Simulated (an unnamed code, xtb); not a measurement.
Breaking a bond: GeH, doublet.

Levels of theory: ROCCSDT(Q) = unnamed code with CCSDT(Q)/B on ROHF/cc-pVTZ, cores with 3d frozen; GFN1-xTB (xtb); CASSCF(5,5)/cc-pVTZ (unnamed code).

Total energies in hartree (comparable only within one method and basis):

```json
[
 {"R / Å": "1.20", "ROCCSDT(Q)": "-2075.95694", "GFN1-xTB": "-2.03538", "CASSCF(5,5)": "-2075.88452"},
 {"R / Å": "1.28", "ROCCSDT(Q)": "-2075.99064", "GFN1-xTB": "-2.07232", "CASSCF(5,5)": "-2075.91832"},
 {"R / Å": "1.37", "ROCCSDT(Q)": "-2076.01418", "GFN1-xTB": "-2.09322", "CASSCF(5,5)": "-2075.94207"},
 {"R / Å": "1.43", "ROCCSDT(Q)": "-2076.02371", "GFN1-xTB": "-2.09991", "CASSCF(5,5)": "-2075.95181"},
 {"R / Å": "1.51", "ROCCSDT(Q)": "-2076.03083", "GFN1-xTB": "-2.10338", "CASSCF(5,5)": "-2075.95931"},
 {"R / Å": "1.56", "ROCCSDT(Q)": "-2076.03280", "GFN1-xTB": "-2.10341", "CASSCF(5,5)": "-2075.96155"},
 {"R / Å": "1.60", "ROCCSDT(Q)": "-2076.03331", "GFN1-xTB": "-2.10258", "CASSCF(5,5)": "-2075.96229"},
 {"R / Å": "1.64", "ROCCSDT(Q)": "-2076.03302", "GFN1-xTB": "-2.10112", "CASSCF(5,5)": "-2075.96226"},
 {"R / Å": "1.68", "ROCCSDT(Q)": "-2076.03208", "GFN1-xTB": "-2.09915", "CASSCF(5,5)": "-2075.96158"},
 {"R / Å": "1.77", "ROCCSDT(Q)": "-2076.02810", "GFN1-xTB": "-2.09320", "CASSCF(5,5)": "-2075.95822"},
 {"R / Å": "1.88", "ROCCSDT(Q)": "-2076.02085", "GFN1-xTB": "-2.08400", "CASSCF(5,5)": "-2075.95178"},
 {"R / Å": "2.00", "ROCCSDT(Q)": "-2076.01130", "GFN1-xTB": "-2.07301", "CASSCF(5,5)": "-2075.94317"},
 {"R / Å": "2.16", "ROCCSDT(Q)": "-2075.99761", "GFN1-xTB": "-2.05835", "CASSCF(5,5)": "-2075.93075"},
 {"R / Å": "2.39", "ROCCSDT(Q)": "-2075.97858", "GFN1-xTB": "-2.03828", "CASSCF(5,5)": "-2075.91353"},
 {"R / Å": "2.63", "ROCCSDT(Q)": "-2075.96166", "GFN1-xTB": "-2.01920", "CASSCF(5,5)": "-2075.89833"},
 {"R / Å": "2.86", "ROCCSDT(Q)": "-2075.94925", "GFN1-xTB": "-2.00317", "CASSCF(5,5)": "-2075.88728"},
 {"R / Å": "3.23", "ROCCSDT(Q)": "—", "GFN1-xTB": "-1.98211", "CASSCF(5,5)": "-2075.87663"},
 {"R / Å": "3.58", "ROCCSDT(Q)": "—", "GFN1-xTB": "-1.96680", "CASSCF(5,5)": "-2075.87223"},
 {"R / Å": "3.87", "ROCCSDT(Q)": "—", "GFN1-xTB": "-1.95691", "CASSCF(5,5)": "-2075.87065"},
 {"R / Å": "4.31", "ROCCSDT(Q)": "—", "GFN1-xTB": "—", "CASSCF(5,5)": "-2075.86970"},
 {"R / Å": "4.76", "ROCCSDT(Q)": "—", "GFN1-xTB": "—", "CASSCF(5,5)": "-2075.86939"}
]
```

A dash means that the run gave no value there, or that the column was ended at a point which the program doubted or which failed a test of continuity chosen for this set; such a test can also cut sound points.

The T1 diagnostic of CCSD on the restricted reference of ROCCSDT(Q) exceeds 0.045 at 2.63 to 2.86 Å.
